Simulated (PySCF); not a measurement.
Gas-phase reaction: 2 CH2F = CH3F + CHF

Method: PySCF energies plus ideal-gas RRHO corrections (1 bar). † marks an energy on the PBE0/def2-TZVP geometry and frequencies; other levels use their own. CCSD(T) freezes the core. 6-31G* has spherical d functions here. Open shells (unrestricted): CH2F (multiplicity 2); the rest are closed-shell singlets. CH2F, CHF: computed as isolated molecules; such fragments, hydroxides, amides, oligomers or adducts are transient or little studied in the gas. CCSD(T) isn't extrapolated to the basis-set limit.

| level | ΔH°(298 K), kJ |
|---|---|
| BLYP/def2-TZVP† | -10 |
| CCSD(T)/def2-SVP† | -20 |
| HF/6-31G* | [?] |
| PBE/def2-SVP | 6 |
| PBE/def2-TZVP† | 2 |
| PBE0/def2-QZVP† | [?] |
| PBE0/def2-SVP† | [?] |
| PBE0/def2-TZVP | [?] |

**Question.** Some entries are withheld; supply them.

**Answer.** 
- HF/6-31G*, ΔH°(298 K), kJ: 46
- PBE0/def2-QZVP†, ΔH°(298 K), kJ: 12
- PBE0/def2-SVP†, ΔH°(298 K), kJ: 16
- PBE0/def2-TZVP, ΔH°(298 K), kJ: 11
